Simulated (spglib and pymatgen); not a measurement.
Total pair distribution g(r) of the ideal crystal, all pairs weighted alike, broadened by a Gaussian of σ = 0.08 Å:

| r (Å) | g(r) |
|---|---|
| 1.7 | 0.00 |
| 1.8 | 0.16 |
| 1.9 | 1.48 |
| 2.0 | 3.10 |
| 2.1 | 1.48 |
| 2.2 | 0.29 |
| 2.3 | 0.39 |
| 2.4 | 0.24 |
| 2.5 | 0.27 |
| 2.6 | 1.46 |
| 2.7 | 2.89 |
| 2.8 | 2.72 |
| 2.9 | 1.82 |
| 3.0 | 0.75 |
| 3.1 | 0.22 |
| 3.2 | 0.29 |
| 3.3 | 0.17 |
| 3.4 | 0.03 |
| 3.5 | 0.05 |
| 3.6 | 0.56 |
| 3.7 | 2.02 |
| 3.8 | 2.36 |
| 3.9 | 1.26 |
| 4.0 | 0.69 |
| 4.1 | 0.73 |
| 4.2 | 1.40 |
| 4.3 | 1.27 |
| 4.4 | 0.76 |
| 4.5 | 1.58 |
| 4.6 | 2.23 |
| 4.7 | 0.86 |
| 4.8 | 0.27 |
| 4.9 | 0.49 |
| 5.0 | 0.31 |
| 5.1 | 0.10 |
| 5.2 | 0.50 |
| 5.3 | 1.71 |
| 5.4 | 2.34 |
| 5.5 | 1.15 |
| 5.6 | 0.77 |
| 5.7 | 0.89 |
| 5.8 | 0.47 |
| 5.9 | 0.45 |
| 6.0 | 0.46 |

**Question.** Pick the candidate that matches the pair distribution.
A) Zr2Sb2Pb4O13, Imm2 (No. 44), a = 7.6206 Å, b = 7.6780 Å, c = 10.8535 Å, α = β = γ = 90.00°
B) Ti2Sb2Pb4O13, Imm2 (No. 44), a = 7.4528 Å, b = 7.4964 Å, c = 10.5600 Å, α = β = γ = 90.00°
C) ScSb3Pb4O13, R3m, hexagonal axes (No. 160), a = b = 7.5793 Å, c = 18.5611 Å, α = β = 90.00°, γ = 120.00°
D) YSb(PbO3)2, C2/c (No. 15), a = 10.3522 Å, b = 5.9369 Å, c = 10.3116 Å, α = γ = 90.00°, β = 108.85°

**Answer.** B, Ti2Sb2Pb4O13, Imm2 (No. 44), a = 7.4528 Å, b = 7.4964 Å, c = 10.5600 Å, α = β = γ = 90.00°

Other candidates: Zr2Sb2Pb4O13, DFT-relaxed, Materials Project mp-1215826; YSb(PbO3)2, DFT-relaxed, Materials Project mp-1105409; ScSb3Pb4O13, DFT-relaxed, Materials Project mp-1219278.

Structure: Materials Project mp-1217219, relaxed with DFT. Analysis: spglib and pymatgen, 0.01 Å.
